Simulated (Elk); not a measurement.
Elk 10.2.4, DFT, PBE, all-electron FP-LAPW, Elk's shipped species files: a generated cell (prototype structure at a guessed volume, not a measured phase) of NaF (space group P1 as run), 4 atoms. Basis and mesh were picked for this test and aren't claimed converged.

cell: 3.78, 3.78, 18.25 Å; 90, 90, 90°
task: ground state
xctype: 20
swidth: 0.001 Hartree
k mesh (ngridk): 6×6×1
maxscl: 100
rgkmax: 7 (default)
empty states an atom (nempty): 4 (default)
epspot (Hartree): 1e-06 (default)
epsengy (Hartree): 0.0001 (default)
k-points after symmetry: 36
largest matrix size: 1292
valence states: 32

Settings of this run: mixtype = 3, mixsdb = 5, broydpm = [0.05, 0.15]; 4 threads, 1 BLAS thread.

| loop | total energy (Hartree) | RMS change in potential |
|---|---|---|
| 1 | -543.774099142 | - |
| 2 | -543.737730780 | 1.214299397 |
| 3 | -542.097407844 | 1.152119015 |
| 4 | -541.593626664 | 1.125873659 |
| 5 | -535.378435857 | 0.7457955136 |
| 6 | -528.384108803 | 0.3358475814 |
| 7 | -514.457458073 | 0.2091735181 |
| 8 | -512.106434701 | 0.2505269725 |
| 9 | -513.459817578 | 0.2247345258 |
| 10 | -521.714515733 | 0.8731806594E-01 |
| 11 | -521.135280756 | 0.9951551398E-01 |
| 12 | -522.464146377 | 0.8476245418E-01 |
| 13 | -523.382692731 | 0.6665407997E-01 |
| 14 | -523.767189215 | 0.6196339762E-01 |
| … | … | … |
| 20 | -524.836190363 | 0.3708436795E-02 |
| 21 | -524.854043401 | 0.3490023899E-02 |
| 22 | -524.895684731 | 0.1836961782E-02 |
| 23 | -524.933999639 | 0.6595844855E-03 |
| 24 | -524.936951829 | 0.5747109910E-03 |
| 25 | -524.941607915 | 0.1913360514E-03 |
| 26 | -524.940962641 | 0.1699741733E-03 |
| 27 | -524.937541165 | 0.1180566322E-03 |
| … | … | … |
| 32 | -524.936964650 | 0.9574123638E-05 |
| 33 | -524.937020190 | 0.8085197281E-05 |
| 34 | -524.937243473 | 0.2884990635E-05 |
| 35 | -524.937246187 | 0.2625513700E-05 |
| 36 | -524.937264136 | 0.1672343914E-05 |
| 37 | -524.937260036 | 0.1489123191E-05 |
| 38 | -524.937230617 | 0.7723689570E-06 |
| 39 | -524.937224416 | - |

It converged after 39 self-consistent loops.

Problem. Which change of one setting makes this cycle converge in far fewer steps?

Solution. One answer among several that fit: broydpm = [0.7, 0.15] (16 self-consistent loops) or broydpm = [0.4, 0.15] (default) (17 self-consistent loops), all else kept. The other changes of this size gave: broydpm = [0.1, 0.15] (31); broydpm = [0.2, 0.15] (32). The first change moves the result by: energy 0.16 meV/atom. Counts are of single runs.
